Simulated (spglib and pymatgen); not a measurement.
```cif
data_Bi2Ce2O2S4
_chemical_formula_sum 'Ce2 Bi2 S4 O2'
_space_group_name_H-M_alt 'P4/nmm :1'
_space_group_IT_number 129
_space_group_name_Hall 'P 4ab 2ab -1ab'
_cell_length_a 4.01554
_cell_length_b 4.01554
_cell_length_c 13.61462
_cell_angle_alpha 90.000
_cell_angle_beta 90.000
_cell_angle_gamma 90.000
loop_
_space_group_symop_operation_xyz
  'x, y, z'
  '-y+1/2, x+1/2, z'
  '-x, -y, z'
  'y+1/2, -x+1/2, z'
  'x+1/2, -y+1/2, -z'
  '-y, -x, -z'
  '-x+1/2, y+1/2, -z'
  'y, x, -z'
  '-x+1/2, -y+1/2, -z'
  'y, -x, -z'
  'x+1/2, y+1/2, -z'
  '-y, x, -z'
  '-x, y, z'
  'y+1/2, x+1/2, z'
  'x, -y, z'
  '-y+1/2, -x+1/2, z'
loop_
_atom_site_label
_atom_site_type_symbol
_atom_site_symmetry_multiplicity
_atom_site_Wyckoff_symbol
_atom_site_fract_x
_atom_site_fract_y
_atom_site_fract_z
_atom_site_occupancy
Ce1 Ce 2 c 0.00000 0.50000 0.40925 1
Bi1 Bi 2 c 0.50000 0.00000 0.12434 1
S1 S 2 c 0.50000 0.00000 0.31487 1
S2 S 2 c 0.00000 0.50000 0.11902 1
O1 O 2 b 0.50000 0.50000 0.50000 1
```

Question: Which lines does a powder of this crystal give with Co Kα radiation (λ = 1.79026 Å)?

Answer: Simulated powder pattern, Co Kα, λ = 1.79026 Å (kinematic, ideal powder, no thermal factors, no anomalous dispersion; the 30 strongest lines at most, above 1 %, up to 2θ = 90°):

```json
[
 {"2θ (°)": "15.11", "d (Å)": "6.807", "I/Imax (%)": "5.2", "hkl": "(002)"},
 {"2θ (°)": "22.75", "d (Å)": "4.538", "I/Imax (%)": "11", "hkl": "(003)"},
 {"2θ (°)": "26.88", "d (Å)": "3.852", "I/Imax (%)": "11", "hkl": "(101)"},
 {"2θ (°)": "30.00", "d (Å)": "3.459", "I/Imax (%)": "100", "hkl": "(102)"},
 {"2θ (°)": "30.50", "d (Å)": "3.404", "I/Imax (%)": "32", "hkl": "(004)"},
 {"2θ (°)": "36.75", "d (Å)": "2.839", "I/Imax (%)": "63", "hkl": "(110)"},
 {"2θ (°)": "37.57", "d (Å)": "2.780", "I/Imax (%)": "2.8", "hkl": "(111)"},
 {"2θ (°)": "40.33", "d (Å)": "2.596", "I/Imax (%)": "12", "hkl": "(104)"},
 {"2θ (°)": "43.66", "d (Å)": "2.407", "I/Imax (%)": "5.0", "hkl": "(113)"},
 {"2θ (°)": "46.81", "d (Å)": "2.254", "I/Imax (%)": "14", "hkl": "(105)"},
 {"2θ (°)": "48.48", "d (Å)": "2.180", "I/Imax (%)": "46", "hkl": "(114)"},
 {"2θ (°)": "52.95", "d (Å)": "2.008", "I/Imax (%)": "26", "hkl": "(200)"},
 {"2θ (°)": "53.89", "d (Å)": "1.976", "I/Imax (%)": "16", "hkl": "(106)"},
 {"2θ (°)": "54.80", "d (Å)": "1.945", "I/Imax (%)": "3.9", "hkl": "(007)"},
 {"2θ (°)": "58.35", "d (Å)": "1.836", "I/Imax (%)": "3.9", "hkl": "(203)"},
 {"2θ (°)": "60.66", "d (Å)": "1.773", "I/Imax (%)": "3.5", "hkl": "(116)"},
 {"2θ (°)": "62.06", "d (Å)": "1.736", "I/Imax (%)": "29", "hkl": "(212)"},
 {"2θ (°)": "62.35", "d (Å)": "1.729", "I/Imax (%)": "18", "hkl": "(204)"},
 {"2θ (°)": "67.81", "d (Å)": "1.605", "I/Imax (%)": "11", "hkl": "(117)"},
 {"2θ (°)": "68.61", "d (Å)": "1.588", "I/Imax (%)": "4.9", "hkl": "(214)"},
 {"2θ (°)": "73.32", "d (Å)": "1.499", "I/Imax (%)": "7.7", "hkl": "(215)"},
 {"2θ (°)": "75.65", "d (Å)": "1.460", "I/Imax (%)": "3.4", "hkl": "(118)"},
 {"2θ (°)": "78.17", "d (Å)": "1.420", "I/Imax (%)": "8.8", "hkl": "(220)"},
 {"2θ (°)": "78.44", "d (Å)": "1.416", "I/Imax (%)": "5.1", "hkl": "(109)"},
 {"2θ (°)": "78.94", "d (Å)": "1.408", "I/Imax (%)": "11", "hkl": "(216)"},
 {"2θ (°)": "79.70", "d (Å)": "1.397", "I/Imax (%)": "5.7", "hkl": "(207)"},
 {"2θ (°)": "85.93", "d (Å)": "1.313", "I/Imax (%)": "6.5", "hkl": "(302)"},
 {"2θ (°)": "86.18", "d (Å)": "1.310", "I/Imax (%)": "8.3", "hkl": "(224)"},
 {"2θ (°)": "87.18", "d (Å)": "1.298", "I/Imax (%)": "3.3", "hkl": "(208)"},
 {"2θ (°)": "89.65", "d (Å)": "1.270", "I/Imax (%)": "12", "hkl": "(310)"}
]
```

The structure is the DFT-relaxed one (GGA, GGA+U or r2SCAN) of Materials Project entry mp-610469. Worked out with spglib and pymatgen to 0.01 Å.
